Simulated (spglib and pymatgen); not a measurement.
**Ca7Ni4Sn13: one structure**

```
CELL_PARAMETERS angstrom
     11.21260     0.00000     0.00000
      0.00000    11.21260     0.00000
      0.00000     0.00000     4.59920
ATOMIC_POSITIONS crystal
  Ca 0.83820 0.17040 0.00000
  Ca 0.16180 0.82960 0.00000
  Ca 0.82960 0.83820 0.00000
  Ca 0.17040 0.16180 0.00000
  Ca 0.50000 0.50000 0.50000
  Ca 0.00000 0.50000 0.00000
  Ca 0.50000 0.00000 0.00000
  Ni 0.77500 0.61940 0.50000
  Ni 0.22500 0.38060 0.50000
  Ni 0.38060 0.77500 0.50000
  Ni 0.61940 0.22500 0.50000
  Sn 0.01900 0.28670 0.50000
  Sn 0.98100 0.71330 0.50000
  Sn 0.71330 0.01900 0.50000
  Sn 0.28670 0.98100 0.50000
  Sn 0.21610 0.61090 0.50000
  Sn 0.78390 0.38910 0.50000
  Sn 0.38910 0.21610 0.50000
  Sn 0.61090 0.78390 0.50000
  Sn 0.57610 0.30830 0.00000
  Sn 0.42390 0.69170 0.00000
  Sn 0.69170 0.57610 0.00000
  Sn 0.30830 0.42390 0.00000
  Sn 0.00000 0.00000 0.50000
```

### Question
Compute the reciprocal basis b1, b2, b3 (a_i·b_j = 2π δ_ij).

### Answer
rows in 1/Å:
```
0.5604  0.0000  0.0000
0.0000  0.5604  0.0000
0.0000  0.0000  1.3661
```

Zone volume 0.4290 Å⁻³.

### Question
Reduce the Γ-centred 4×4×10 Monkhorst–Pack mesh by symmetry and time reversal: how many points are left?

### Answer
36 of 160.

Structure: Materials Project mp-31158, relaxed with DFT. Analysis: spglib and pymatgen, 0.01 Å.
